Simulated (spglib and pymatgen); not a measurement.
Yb₂CdSb₂: a form to analyse

Space group Cmc2₁ (No. 36); a = 4.6582 Å, b = 17.5208 Å, c = 7.2606 Å, α = β = γ = 90.00°

| atom | site | symmetry | x | y | z |
|---|---|---|---|---|---|
| Yb | 4a | m.. | 0.0000 | 0.4790 | 0.2210 |
| Yb | 4a | m.. | 0.0000 | 0.6974 | 0.0307 |
| Cd | 4a | m.. | 0.0000 | 0.0986 | 0.3953 |
| Sb | 4a | m.. | 0.0000 | 0.3207 | 0.0120 |
| Sb | 4a | m.. | 0.0000 | 0.0680 | 0.9985 |

Problem. List the spots of the zero-order Laue zone for the beam along [011].

Solution. one of each Friedel pair, out to 0.73 1/Å (kinematic intensities, thin crystal, no double diffraction; above 0.5 % of the strongest):

| hkl | g (1/Å) | d (Å) | I (%) |
|---|---|---|---|
| 1 1 -1 | 0.261 | 3.826 | 0.8 |
| 1 -1 1 | 0.261 | 3.826 | 0.8 |
| 0 2 -2 | 0.298 | 3.354 | 18 |
| 200 | 0.429 | 2.329 | 100 |
| 1 3 -3 | 0.496 | 2.016 | 7.1 |
| 1 -3 3 | 0.496 | 2.016 | 7.1 |
| 2 2 -2 | 0.523 | 1.913 | 8.1 |
| 2 -2 2 | 0.523 | 1.913 | 8.1 |
| 0 4 -4 | 0.596 | 1.677 | 3.3 |
| 2 4 -4 | 0.735 | 1.361 | 2.3 |
| 2 -4 4 | 0.735 | 1.361 | 2.3 |

Coordinates from mp-569106 of the Materials Project (computed, not measured). Analysis: spglib and pymatgen, 0.01 Å.
